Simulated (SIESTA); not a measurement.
# Worked example: self-consistent single point of Na4WO5 (P1, 20 atoms in the cell) in SIESTA

Method of the run: SIESTA 5.4.2 with GGA PBEsol, numerical atomic orbitals TZP, PseudoDojo PBEsol standard norm-conserving potentials (rewritten from UPF to PSML).

Input as run:

```
# files in the folder: Na.psml W.psml O.psml (PseudoDojo PBEsol standard)
SystemName  Na4WO5
SystemLabel na4wo5

NumberOfAtoms                20
NumberOfSpecies              3
%block ChemicalSpeciesLabel
  1 11 Na
  2 74 W
  3 8 O
%endblock ChemicalSpeciesLabel
LatticeConstant              1.0 Ang
%block LatticeVectors
     5.623170000    0.000000000    0.000000000
    -1.178959000    5.521680000    0.000000000
    -2.763418000   -2.293282000    7.611512000
%endblock LatticeVectors
AtomicCoordinatesFormat      Fractional
%block AtomicCoordinatesAndAtomicSpecies
     0.691123000    0.492839000    0.899640000  1
     0.307817000    0.505587000    0.098242000  1
     0.862918000    0.495892000    0.287317000  1
     0.120476000    0.503141000    0.702880000  1
     0.697180000   -0.010430000    0.399834000  1
     0.315468000    0.997549000    0.609744000  1
     0.522793000    0.504317000    0.493219000  1
     0.495108000    0.005836000    0.005003000  1
     0.891087000    1.001242000    0.793905000  2
     0.108880000    0.009067000    0.214879000  2
     0.229525000    0.210875000    0.848344000  3
     0.754476000    0.777798000    0.141552000  3
     0.914605000    0.781318000    0.597794000  3
     0.087816000    0.218914000    0.396584000  3
     0.426940000    0.223486000    0.236211000  3
     0.559098000    0.777472000    0.762728000  3
     0.079843000    0.804264000    0.959720000  3
     0.926183000    0.194710000    0.043029000  3
     0.258403000    0.782275000    0.316385000  3
     0.750261000    0.223847000    0.692990000  3
%endblock AtomicCoordinatesAndAtomicSpecies

XC.functional                GGA
XC.authors                   PBEsol
PAO.BasisSize                TZP
PAO.EnergyShift              0.01 Ry
MeshCutoff                   350 Ry
%block kgrid.MonkhorstPack
    5   0   0  0.0
    0   5   0  0.0
    0   0   3  0.0
%endblock kgrid.MonkhorstPack
OccupationFunction           FD
ElectronicTemperature        10 K

MaxSCFIterations             150
SCF.Mixer.Method             Pulay
SCF.Mixer.Weight             0.2
SCF.Mixer.History            8
SCF.DM.Tolerance             1.0E-04
Diag.ParallelOverK           true
WriteForces                  true
```

Output, abridged:

```
reinit: Reading from file input.fdf

reinit: System Name: Na4WO5
reinit: System Label: na4wo5

coor:   Atomic-coordinates input format  =     Fractional

siesta: Atomic coordinates (Bohr) and species
siesta:      1.54803   1.24376  12.94013  1        1
siesta:      1.63151   4.84978   1.41308  1        2
siesta:      6.56438   3.92923   4.13267  1        3
siesta:     -3.51126   2.20395  10.11000  1        4
siesta:      5.34367  -1.84158   5.75108  1        5
siesta:     -2.05435   7.76646   8.77036  1        6
siesta:      1.85612   3.12483   7.09430  1        7
siesta:      5.22201   0.03921   0.07196  1        8
siesta:      3.09238   7.00690  11.41927  2        9
siesta:      0.01467  -0.83661   3.09075  2       10
siesta:     -2.46096  -1.47608  12.20230  3       11
siesta:      5.54519   7.50246   2.03604  3       12
siesta:      4.85637   5.56199   8.59847  3       13
siesta:     -1.62557   0.56558   5.70433  3       14
siesta:      2.80535   1.30829   3.39758  3       15
siesta:      0.22593   4.80709  10.97083  3       16
siesta:     -5.95515   4.23295  13.80430  3       17
siesta:      9.18336   1.84522   0.61892  3       18
siesta:     -0.64918   6.79151   4.55078  3       19
siesta:      3.85489  -0.66747   9.96774  3       20

siesta: System type = bulk

initatomlists: Number of atoms, orbitals, and projectors:     20   300   258

siesta: ******************** Simulation parameters ****************************
redata: Spin configuration                          = none
redata: Time-Reversal Symmetry                      = T
redata: Number of Atomic Species                    =        3
redata: Mesh Cutoff                                 =   350.0000 Ry
redata: Net charge of the system                    =     0.0000 |e|
redata: Min. number of SCF Iter                     =        0
redata: Max. number of SCF Iter                     =      150
redata: SCF convergence failure will abort job
   [... lines left out ...]
diag: Parallel distribution                         =     1 x     1
diag: Used triangular part                          = Lower
diag: Absolute tolerance                            =  0.100E-15
diag: Orthogonalization factor                      =  0.100E-05
diag: Memory factor                                 =  1.0000

superc: Internal auxiliary supercell:     5 x     7 x     5  =     175
superc: Number of atoms, orbitals, and projectors:   3500  52500  45150

                        Single-point calculation

superc: Internal auxiliary supercell:     5 x     7 x     5  =     175
superc: Number of atoms, orbitals, and projectors:   3500  52500  45150

outcell: Unit cell vectors (Ang):
        5.623170    0.000000    0.000000
       -1.178959    5.521680    0.000000
       -2.763418   -2.293282    7.611512

outcell: Cell vector modules (Ang)   :    5.623170    5.646140    8.416100
outcell: Cell angles (23,13,12) (deg):    101.4153    109.1686    102.0525
outcell: Cell volume (Ang**3)        :    236.3325
new_DM -- step:     1
Initializing Density Matrix...

Attempting to read DM from file... Failed...
DM filled with atomic data:

InitMesh: MESH = 60 x 60 x 90 = 324000
InitMesh: Mesh cutoff (required, used) =   350.000   355.957 Ry

stepf: Fermi-Dirac step function
        iscf     Eharris(eV)        E_KS(eV)     FreeEng(eV)     dDmax    Ef(eV) dHmax(eV)
   scf:    1   -18390.783420   -18506.433482   -18506.433482  1.672048 -8.306398 23.714880
   scf:    2   -18573.049897   -18546.564821   -18546.564821  0.126470 -4.759429  9.311566
   scf:    3   -18551.058864   -18552.750022   -18552.750022  0.092761 -6.577805  2.179997
   scf:    4   -18552.611482   -18553.184929   -18553.184929  0.052901 -6.133784  1.870757
   scf:    5   -18553.398948   -18553.414729   -18553.414729  0.029152 -6.488289  0.912541
   scf:    6   -18553.513848   -18553.475458   -18553.475458  0.049676 -6.540769  0.118162
   scf:    7   -18553.477130   -18553.476944   -18553.476944  0.005754 -6.540119  0.073720
   scf:    8   -18553.473928   -18553.476235   -18553.476235  0.002327 -6.552580  0.141525
   scf:    9   -18553.477577   -18553.476971   -18553.476971  0.001103 -6.544005  0.092215
   scf:   10   -18553.477606   -18553.477466   -18553.477466  0.000924 -6.528666  0.005636
   scf:   11   -18553.477470   -18553.477469   -18553.477469  0.000165 -6.526774  0.001455
   scf:   12   -18553.477469   -18553.477469   -18553.477469  0.000055 -6.526632  0.000834
SCF Convergence by DM+H criterion
max |DM_out - DM_in|         :     0.0000554088
max |H_out - H_in|      (eV) :     0.0008342837
SCF cycle converged after 12 iterations

Using DM_out to compute the final energy and forces

siesta: E_KS(eV) =           -18553.4775

siesta: E_KS - E_eggbox =    -18553.4775

siesta: Atomic forces (eV/Ang):
     1    0.220561    0.116720    0.203315
     2   -0.349678    0.358455   -0.327892
     3    0.503891   -0.024123   -0.029255
   [... 17 lines left out ...]
   Tot    0.021611    0.004199   -0.002139
   Max    3.713560
   Res    0.890944    sqrt( Sum f_i^2 / 3N )
   Max    3.713560    constrained

Stress tensor Voigt[x,y,z,yz,xz,xy] (kbar):      -25.60      -19.86      -12.74        1.01       -0.62       -2.50
(Free)E + p*V (eV/cell)   -18550.6156
Target enthalpy (eV/cell)   -18553.4775

siesta: Program's energy decomposition (eV):
siesta: Ebs     =     -4188.526242
siesta: Eions   =     25951.458148
siesta: Ena     =      3833.161018
siesta: Ekin    =     10159.981654
siesta: Enl     =     -3236.489606
siesta: Eso     =         0.000000
siesta: Edftu   =         0.000000
siesta: DEna    =       126.163334
siesta: DUscf   =        10.391982
siesta: DUext   =         0.000000
siesta: Ex      =     -3261.613158
siesta: Ec      =      -233.614544
siesta: Exc     =     -3495.227701
siesta: Eharris =    -18553.477469
siesta: Etot    =    -18553.477469
siesta: FreeEng =    -18553.477469

siesta: Atomic forces (eV/Ang):
siesta:      1    0.220561    0.116720    0.203315
siesta:      2   -0.349678    0.358455   -0.327892
siesta:      3    0.503891   -0.024123   -0.029255
siesta:      4   -0.070241    0.196997    0.283379
siesta:      5    0.114248    0.146238   -0.199778
siesta:      6   -0.352259   -0.045568    0.002535
siesta:      7   -0.638960   -0.140564    0.298162
siesta:      8    0.230049   -0.196589   -0.203519
siesta:      9    1.119241   -2.349013    1.420000
siesta:     10   -0.381421   -2.006593   -3.713560
siesta:     11    1.434806    0.868624    0.002161
siesta:     12   -0.191049    0.167476    1.001378
siesta:     13   -0.383554    0.151905   -0.154441
siesta:     14   -1.176981    0.975024    2.268423
siesta:     15    1.463095    0.448702    0.656326
siesta:     16   -0.030939    0.119921   -0.588532
siesta:     17   -0.309222    0.227628    0.228004
siesta:     18   -0.341487    0.070569   -0.391402
siesta:     19    0.284308    0.006071    0.504503
siesta:     20   -1.122797    0.912318   -1.261945
siesta: ----------------------------------------
siesta:    Tot    0.021611    0.004199   -0.002139

siesta: Stress tensor (static) (eV/Ang**3):
siesta:    -0.015978   -0.001559   -0.000386
siesta:    -0.001559   -0.012396    0.000632
siesta:    -0.000386    0.000632   -0.007954

siesta: Cell volume =        236.332465 Ang**3

siesta: Pressure (static):
siesta:                Solid            Molecule  Units
siesta:           0.00013189          0.00009959  Ry/Bohr**3
siesta:           0.01210933          0.00914390  eV/Ang**3
siesta:          19.40128433         14.65013515  kBar
```

The run converged in 12 iterations.

The starting cell comes from a database of computed structures (which also holds hypothetical and non-ambient phases and stackings), without a prior relaxation at this level. Its atoms were displaced at random from the sites of space group no. 2. Values carry the incompleteness of an atom-centred basis. Forces in this geometry exceed 1 eV/Å.

Cost on one core of a shared machine: roughly 3 min.
